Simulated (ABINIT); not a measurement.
ABINIT 10.0.3, DFT, PBE, plane waves, JTH v2.0 PBE PAW: a series of growing systems, each on 24 ranks. The k mesh and basis are held over the series and aren't claimed converged, least of all for the small cells.

- task = scf
- ecut = 17.5 Ha
- pawecutdg = 35 Ha
- k mesh (ngkpt) = 1×1×1
- shiftk = 0×0×0
- nstep = 100
- tolvrs = 1e-09
- occopt = 1
- diemac = 5
- prtwf = 0
- prtden = 0
- paral_kgb = 1
- ranks over k-points and spins (np_spkpt) = 1
- ranks over bands (npband) = 24
- ranks over FFT planes (npfft) = 1
- wfoptalg = 114
- nline = 4 (default)
- iscf = 17 (default)
- npulayit = 7 (default)
- diemix = 0.7 (default)
- dielng = 1.07748 (default)
- kptopt = 1 (default)

It runs on a single node (Intel Xeon 6 (Granite Rapids), 96 cores on 1 socket, 2 hardware threads a core, 3 L3 cache groups, 3 NUMA nodes).

Times are wall-clock medians of two to five runs, from launch to exit, with nothing else on the machine. Processes are pinned to neighbouring cores unless said otherwise. Build: conda-forge: MPICH, OpenBLAS, FFTW3, no OpenMP, no ScaLAPACK. Other compilers and libraries give other times. Scratch files lie in a memory file system.

Measured:

```
system                                                   nband  bandpp  bands  SCF iterations  wall time  peak memory
-------------------------------------------------------  -----  ------  -----  --------------  ---------  -----------
cubic fluorite HfO2, atoms displaced (Hf2O4), 6 atoms       48       2     48              12     2.48 s      1.6 GiB
cubic fluorite HfO2, atoms displaced (Hf4O8), 12 atoms      96       4     96              14     4.96 s      2.5 GiB
cubic fluorite HfO2, atoms displaced (Hf8O16), 24 atoms    144       6    144              14     10.1 s      4.2 GiB
```

Still to run:

```csv
system,nband,bandpp,bands
"cubic fluorite HfO2, atoms displaced (Hf12O24), 36 atoms",192,8,192
"cubic fluorite HfO2, atoms displaced (Hf18O36), 54 atoms",240,10,240
"cubic fluorite HfO2, atoms displaced (Hf27O54), 81 atoms",384,16,384
```

Q: How long do the larger ones take, and how steeply does the time grow?

A: The two largest measured give a power of ln(10.1/4.96) / ln(24/12) = 1.03 in the count of atoms; the table sets what it predicts beside the runs.

```csv
system,time by that power,SCF iterations,wall time,peak memory
"cubic fluorite HfO2, atoms displaced (Hf12O24), 36 atoms",15 s,14,18.6 s,6.2 GiB
"cubic fluorite HfO2, atoms displaced (Hf18O36), 54 atoms",23 s,14,35.2 s,9.4 GiB
"cubic fluorite HfO2, atoms displaced (Hf27O54), 81 atoms",35 s,14,96.0 s,15 GiB
```

From the smallest system to the largest the time grows as the power 1.4 of the count of atoms; from step to step the powers are 1.0, 1.0, 1.5, 1.6, 2.5. The largest part is potentials (rhotov, setvtr, PAW on-site terms) (37 %) in the smallest system and solving the bands at each k-point (vtowfk) (71 %) in the largest.
